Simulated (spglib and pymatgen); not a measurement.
Space group I4/mmm (No. 139); a = b = 4.1318 Å, c = 21.0328 Å, α = β = γ = 90.00°

| atom | site | symmetry | x | y | z |
|---|---|---|---|---|---|
| Sr | 2b | 4/mmm | 0.0000 | 0.0000 | 0.5000 |
| Sr | 4e | 4mm | 0.0000 | 0.0000 | 0.3135 |
| Hf | 4e | 4mm | 0.0000 | 0.0000 | 0.0994 |
| O | 2a | 4/mmm | 0.0000 | 0.0000 | 0.0000 |
| O | 8g | 2mm. | 0.0000 | 0.5000 | 0.0977 |
| O | 4e | 4mm | 0.0000 | 0.0000 | 0.1982 |

Problem. Compute the powder pattern for neutron radiation (λ = 1.5401 Å).

Solution. Simulated powder pattern, neutron, λ = 1.5401 Å (kinematic, ideal powder, no thermal factors, coherent scattering alone; the 30 strongest lines at most, above 1 %, up to 2θ = 90°):

```tsv
2θ (°)	I/Imax (%)	hkl
8.40	8.5	(002)
16.84	11	(004)
21.90	11	(101)
30.29	21	(105)
30.56	30	(110)
31.75	5.1	(112)
35.10	22	(114)
40.13	47	(116)
42.95	45	(0 0 10)
43.77	100	(200)
44.49	12	(109)
47.22	6.4	(204)
49.46	5.0	(211)
53.63	16	(1 1 10)
54.15	15	(215)
63.00	97	(2 0 10)
63.62	55	(220)
64.18	14	(219)
70.36	7.6	(2 0 12)
72.22	15	(310)
74.79	13	(314)
77.95	34	(316)
78.66	7.8	(2 0 14)
79.85	71	(2 2 10)
79.94	23	(1 1 16)
80.93	5.1	(309)
81.04	6.3	(1 0 17)
86.66	6.0	(2 2 12)
87.87	17	(3 1 10)
88.29	7.9	(325)
```

Coordinates from mp-779517 of the Materials Project (computed, not measured). Analysis: spglib and pymatgen, 0.01 Å.
